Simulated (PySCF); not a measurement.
Gas-phase reaction: 2 GeI₄ + Ge₂H₆ ⇌ 4 GeI₂ + 6 H

Method: PySCF energies plus ideal-gas RRHO corrections (1 bar). † marks an energy on the PBE0/def2-TZVP geometry and frequencies; other levels use their own. Open shells (unrestricted): H (multiplicity 2); the rest are closed-shell singlets. B3LYP is the form with VWN-RPA correlation. I: scalar-relativistic def2 core potential, no spin-orbit coupling. Ge: all electrons, no relativistic terms.

| level | ΔH°(298 K), kJ |
|---|---|
| B3LYP/def2-TZVP† | … |
| BLYP/def2-TZVP† | … |
| M06-2X/def2-TZVP† | 1492 |
| PBE/def2-SVP | 1375 |
| PBE/def2-TZVP† | 1378 |
| PBE0/def2-QZVP† | … |
| LDA/def2-TZVP† | 1639 |
| ωB97M-V/def2-TZVP† | 1519 |
| ωB97X-V/def2-TZVP† | … |

Problem. Some entries are withheld; supply them.

Solution. 
- B3LYP/def2-TZVP†, ΔH°(298 K), kJ: 1406
- BLYP/def2-TZVP†, ΔH°(298 K), kJ: 1303
- PBE0/def2-QZVP†, ΔH°(298 K), kJ: 1460
- ωB97X-V/def2-TZVP†, ΔH°(298 K), kJ: 1578
